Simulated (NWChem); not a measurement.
System: C2H4ClFSi; SMILES C=C(Cl)[SiH2]F

```xyz
9

C     -1.7797     0.3415     0.0000
C     -0.4480     0.4141     0.0000
Cl     0.3887     1.9469     0.0000
Si     0.7204    -1.0454     0.0000
F     -0.1970    -2.3897     0.0000
H     -2.2584    -0.6420     0.0000
H     -2.4166     1.2310     0.0000
H      1.5604    -1.0383    -1.2265
H      1.5604    -1.0383     1.2265
```
Atoms are numbered in this order, from 1.

Results from NWChem. Medium grid unless said otherwise, to which SCAN and Minnesota functionals are sensitive. The geometry was optimised at PBE0/def2-SVP. Total energies of different functionals are on different scales.

```json
[
 {"level": "PBE/def2-TZVP", "energy (Ha)": "-927.7522", "highest occupied level (eV)": "-6.68", "orbital gap (eV)": "4.76", "dipole (D)": "0.47"},
 {"level": "B3LYP/def2-TZVP", "energy (Ha)": "-928.3327", "highest occupied level (eV)": "-7.61", "orbital gap (eV)": "6.43", "dipole (D)": "0.46"},
 {"level": "M06-2X/def2-TZVP", "energy (Ha)": "-928.1872", "highest occupied level (eV)": "…", "orbital gap (eV)": "…", "dipole (D)": "…"},
 {"level": "r2SCAN/def2-TZVP", "energy (Ha)": "-928.1469", "highest occupied level (eV)": "-6.92", "orbital gap (eV)": "5.15", "dipole (D)": "0.47"},
 {"level": "TPSSh/def2-TZVP", "energy (Ha)": "-928.3295", "highest occupied level (eV)": "-7.18", "orbital gap (eV)": "5.79", "dipole (D)": "0.47"},
 {"level": "PBE0/def2-TZVP", "energy (Ha)": "-927.8248", "highest occupied level (eV)": "-7.85", "orbital gap (eV)": "6.88", "dipole (D)": "0.48"}
]
```

**Question.** Fill in the missing entries.

**Answer.** 
- M06-2X/def2-TZVP, highest occupied level (eV): -9.05
- M06-2X/def2-TZVP, orbital gap (eV): 9.00
- M06-2X/def2-TZVP, dipole (D): 0.39
